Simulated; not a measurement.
Input and output of a self-consistent single point for a (100) slab of SiO2 (cut from a parent of space group no. 136; 12 atoms in the cell) (unnamed code).

Method: PBE, PAW files (plane waves; the unnamed code).

The change in words: vacuum of 3 angstrom (first run: 14 Å). Reference geometry:
```
CELL_PARAMETERS angstrom
      4.19254     0.00000     0.00000
      0.00000     2.67801     0.00000
      0.00000     0.00000    21.91549
ATOMIC_POSITIONS crystal
  Si 0.00000 0.00000 0.45217
  Si 0.50000 0.50000 0.35652
  O  0.30600 0.00000 0.31941
  O  0.19400 0.50000 0.41506
  O  0.80600 0.50000 0.48928
  O  0.69400 0.00000 0.39364
  Si 0.00000 0.00000 0.64348
  Si 0.50000 0.50000 0.54783
  O  0.30600 0.00000 0.51071
  O  0.19400 0.50000 0.60637
  O  0.80600 0.50000 0.68059
  O  0.69400 0.00000 0.58494
```

Reference input (self-consistent single point, DFT, PBE, plane waves, PAW files): basis.ecutwfc = 420 eV; kpoints.mp_grid.grid = 5 8 1; hamiltonian.xc = pbe; hamiltonian.pseudopotentials = {kind: paw} (the program's default PAW files); scf.occupations.method = fermi_dirac; scf.occupations.width = 0.02 eV. This run's input differs from it in these lines:

Input for the unnamed code:
```diff
@@ -4,16 +4,16 @@
     - [0.000000, 2.678010, 0.000000]
-    - [0.000000, 0.000000, 21.915495]
+    - [0.000000, 0.000000, 10.915482]
   atoms:
-    - { symbol: Si, position: [0.000000, 0.000000, 0.452173] }
-    - { symbol: Si, position: [0.500000, 0.500000, 0.356519] }
-    - { symbol: O, position: [0.306000, 0.000000, 0.319409] }
-    - { symbol: O, position: [0.194000, 0.500000, 0.415058] }
-    - { symbol: O, position: [0.806000, 0.500000, 0.489284] }
-    - { symbol: O, position: [0.694000, 0.000000, 0.393635] }
-    - { symbol: Si, position: [0.000000, 0.000000, 0.643477] }
-    - { symbol: Si, position: [0.500000, 0.500000, 0.547827] }
-    - { symbol: O, position: [0.306000, 0.000000, 0.510711] }
-    - { symbol: O, position: [0.194000, 0.500000, 0.606365] }
-    - { symbol: O, position: [0.806000, 0.500000, 0.680591] }
-    - { symbol: O, position: [0.694000, 0.000000, 0.584937] }
+    - { symbol: Si, position: [0.000000, 0.000000, 0.403976] }
+    - { symbol: Si, position: [0.500000, 0.500000, 0.211927] }
+    - { symbol: O, position: [0.306000, 0.000000, 0.137419] }
+    - { symbol: O, position: [0.194000, 0.500000, 0.329458] }
+    - { symbol: O, position: [0.806000, 0.500000, 0.478485] }
+    - { symbol: O, position: [0.694000, 0.000000, 0.286446] }
+    - { symbol: Si, position: [0.000000, 0.000000, 0.788065] }
+    - { symbol: Si, position: [0.500000, 0.500000, 0.596024] }
+    - { symbol: O, position: [0.306000, 0.000000, 0.521505] }
+    - { symbol: O, position: [0.194000, 0.500000, 0.713554] }
+    - { symbol: O, position: [0.806000, 0.500000, 0.862581] }
+    - { symbol: O, position: [0.694000, 0.000000, 0.670532] }
 basis:
```

Log, with long lists cut:

```
SCF iter   1: F=—  HF=-7096.423350 eV  |F-HF|=—  |Δ(HF+E_count)|=         —  Δρ=1.30e-1  dr2=1.87e1  ethr=3.10e-3  ⟨swp⟩=9.1  Hψ=3715  notcnv=0  defer=17
all-band conjugate gradients solve this SCF's bands
preconditioner: auto → Resta (q_TF=auto, 2.448 Å⁻¹)
SCF iter   2: F=—  HF=-7091.510189 eV  |F-HF|=—  |Δ(HF+E_count)|=    4.91e0  Δρ=4.56e-2  dr2=1.18e0  ethr=3.10e-3  ⟨swp⟩=4.7  Hψ=1771  notcnv=0  defer=110
   [... lines left out ...]
SCF iter   8: F=—  HF=-7091.418235 eV  |F-HF|=—  |Δ(HF+E_count)|=   3.99e-6  Δρ=1.12e-4  dr2=1.29e-5  ethr=3.11e-7  ⟨swp⟩=2.0  Hψ=945  notcnv=0  defer=105
SCF iter   9: F=—  HF=-7091.418074 eV  |F-HF|=—  |Δ(HF+E_count)|=   1.61e-4  Δρ=2.72e-5  dr2=7.54e-7  ethr=2.02e-8  ⟨swp⟩=2.7  Hψ=1150  notcnv=0  defer=105
SCF iter  10: F=—  HF=-7091.418075 eV  |F-HF|=—  |Δ(HF+E_count)|=   5.18e-7  Δρ=1.63e-5  dr2=2.28e-7  ethr=1.56e-10  ⟨swp⟩=20.0  Hψ=5109  notcnv=0
SCF iter  11: F=-7091.418075 eV  HF=-7091.418075 eV  |F-HF|=1.18e-8  |Δ(HF+E_count)|=   3.44e-8  Δρ=2.79e-6  dr2=9.66e-9  ethr=1.56e-10  ⟨swp⟩=5.9  Hψ=2751  notcnv=0
SCF 1 converged in 11 iterations: F = -7091.418075 eV  dr2 = 9.66e-9
Free energy (F): -7091.418075 eV
Internal energy: -7091.418075 eV  (E = F + TS)
E sigma→0 (E₀):  -7091.418075 eV
Fermi energy:    7.662479 eV
--- Forces (eV/Å), atoms counted from 1 ---
  atom   1  Si     0.56173234    -0.00000000    -0.06079017
  atom   2  Si    -4.73966984     0.00000000    -0.25394181
  atom   3  O      2.82324455    -0.00000000    -0.15825633
  atom   4  O     -0.12701508     0.00000000     0.45310738
  atom   5  O     -0.11833974    -0.00000000    -0.10387584
  atom   6  O      1.60005176     0.00000000    -0.60070039
  atom   7  Si    -4.73966984     0.00000000     0.25394181
  atom   8  Si     0.56173234    -0.00000000     0.06079017
  atom   9  O     -0.11833974    -0.00000000     0.10387584
   [... lines left out ...]
  atom  12  O     -0.12701508     0.00000000    -0.45310738
--- Stress (GPa, compression-positive) ---
        3.254840       0.000000       0.000000
        0.000000      -8.831644       0.000000
        0.000000       0.000000       4.206948
  P = ⅓ Tr σ = -0.4566 GPa (-4.566 kbar)
  The stress holds the Pulay correction. Without it, at fixed plane waves, as pw.x and ABINIT print it: P = -0.8842 GPa
```

The run converged in 11 iterations. Against the reference run the free energy goes down by 4.9 meV/atom, the largest force goes from 4.798 to 4.746 eV/Å and the gap on the mesh goes from 3.447 to 3.431 eV.

The starting cell has typed, rounded lattice constants, without a prior relaxation at this level. The slab is cut from that crystal, and its faces are unrelaxed. Its lattice was rescaled by up to half a per cent. Spin polarisation is off, though cut faces can carry moments; a gap of a slab can lie between surface states. Forces in this geometry exceed 1 eV/Å.
